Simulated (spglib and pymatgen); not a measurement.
Film: TbTe, P-6m2 (No. 187), a = b = 4.1101 Å, c = 4.0674 Å, α = β = 90.00°, γ = 120.00°.

Substrate: GaN, P6₃mc (No. 186), a = b = 3.1889 Å, c = 5.1924 Å, α = β = 90.00°, γ = 120.00°; face (001).

Problem. Find a small coincidence cell for low-index faces of TbTe on GaN (001), and its misfit.

Solution. Several could match; the one computed here: lattice matching after Zur and McGill, cells up to 250 Å², about 3 % in length and 1 % in angle, strain as put on the film; geometry alone, chemistry at the interface ignored.

```json
[
 {"film face": "(001)", "film meshes": "4", "substrate meshes": "7", "area (Å²)": "61.6", "side 1 (Å)": "8.44", "side 2 (Å)": "8.44", "angle (°)": "60.0", "strain 1 (%)": "+2.6", "strain 2 (%)": "+2.6"},
 {"film face": "(100)", "film meshes": "14", "substrate meshes": "27", "area (Å²)": "237.8", "side 1 (Å)": "11.50", "side 2 (Å)": "20.91", "angle (°)": "81.5", "strain 1 (%)": "-0.6", "strain 2 (%)": "+2.1"},
 {"film face": "(110)", "film meshes": "6", "substrate meshes": "19", "area (Å²)": "167.3", "side 1 (Å)": "13.90", "side 2 (Å)": "13.90", "angle (°)": "60.0", "strain 1 (%)": "-1.6", "strain 2 (%)": "-1.6"},
 {"film face": "(101)", "film meshes": "3", "substrate meshes": "8", "area (Å²)": "70.5", "side 1 (Å)": "8.44", "side 2 (Å)": "8.44", "angle (°)": "81.8", "strain 1 (%)": "+2.9", "strain 2 (%)": "+2.9"}
]
```

GaN: The structure is the DFT-relaxed one (GGA, GGA+U or r2SCAN) of Materials Project entry mp-804.

Coordinates from mp-867290 of the Materials Project (computed, not measured). By spglib and pymatgen, symprec 0.01 Å.
